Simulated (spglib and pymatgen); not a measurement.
# Rb₃MnF₇: one structure

Space group P4/mbm (No. 127); a = b = 7.9630 Å, c = 5.8683 Å, α = β = γ = 90.00°

| atom | site | symmetry | x | y | z |
|---|---|---|---|---|---|
| Rb | 4h | m.2m | 0.3107 | 0.1893 | 0.5000 |
| Rb | 2a | 4/m.. | 0.0000 | 0.0000 | 0.0000 |
| Mn | 2d | m.mm | 0.0000 | 0.5000 | 0.0000 |
| F | 8k | ..m | 0.1123 | 0.3877 | 0.2213 |
| F | 2b | 4/m.. | 0.5000 | 0.5000 | 0.5000 |
| F | 4g | m.2m | 0.3391 | 0.1609 | 0.0000 |

### Question
List the spots of the zero-order Laue zone for the beam along [111].

### Answer
one of each Friedel pair, out to 0.71 1/Å (kinematic intensities, thin crystal, no double diffraction; above 0.5 % of the strongest):

```
hkl      g (1/Å)  d (Å)  I (%)
-------  -------  -----  -----
1 -1 0     0.178  5.631    4.5
2 -1 -1    0.328  3.044     10
1 -2 1     0.328  3.044     10
2 -2 0     0.355  2.815    100
1 1 -2     0.384  2.602    4.2
3 -2 -1    0.484  2.067    1.1
2 -3 1     0.484  2.067    1.1
3 -1 -2    0.523  1.911    5.7
1 -3 2     0.523  1.911    5.7
3 -3 0     0.533  1.877     21
4 -3 -1    0.651  1.537    2.7
3 -4 1     0.651  1.537    2.7
4 -2 -2    0.657  1.522     18
2 -4 2     0.657  1.522     18
4 -4 0     0.710  1.408     33
```

Structure: Materials Project mp-18408, relaxed with DFT. By spglib and pymatgen, symprec 0.01 Å.
